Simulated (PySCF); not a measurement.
Gas-phase reaction: 2 WOF4 + 4 FO ⇌ 2 WF6 + 3 O2

Computed with PySCF (xtb for GFN2) and rigid-rotor harmonic-oscillator thermochemistry at 1 bar. † marks an energy on the PBE0/def2-TZVP geometry and frequencies; other levels use their own. MP2 and CCSD(T) freeze the core. Open shells (unrestricted): FO (multiplicity 2), O2 (multiplicity 3); the rest are closed-shell singlets. GFN2 has no spin-polarisation term. Spin-orbit splitting is ignored; it lowers the true energy and changes the entropy of FO. B3LYP is the form with VWN-RPA correlation. W: scalar-relativistic def2 core potential, no spin-orbit coupling. MP2 isn't extrapolated to the basis-set limit. CCSD(T) isn't extrapolated to the basis-set limit. Warning, large T1 diagnostic: WF6, WOF4 (CCSD(T)/def2-SVP†).

```tsv
level	ΔH°(298 K), kJ
B3LYP/def2-TZVP†	___
BLYP/def2-TZVP†	-1099
CCSD(T)/def2-SVP†	-1136
GFN2-xTB	___
HF/def2-TZVP†	-1090
M06-2X/def2-TZVP†	-1157
MP2/def2-SVP†	___
PBE0/def2-QZVP†	-1155
PBE0/def2-TZVP	-1151
LDA/def2-TZVP†	___
ωB97M-V/def2-TZVP†	-1149
```

### Question
Complete the blanks.

### Answer

- B3LYP/def2-TZVP†, ΔH°(298 K), kJ: -1129
- GFN2-xTB, ΔH°(298 K), kJ: -1412
- MP2/def2-SVP†, ΔH°(298 K), kJ: -1213
- LDA/def2-TZVP†, ΔH°(298 K), kJ: -1260
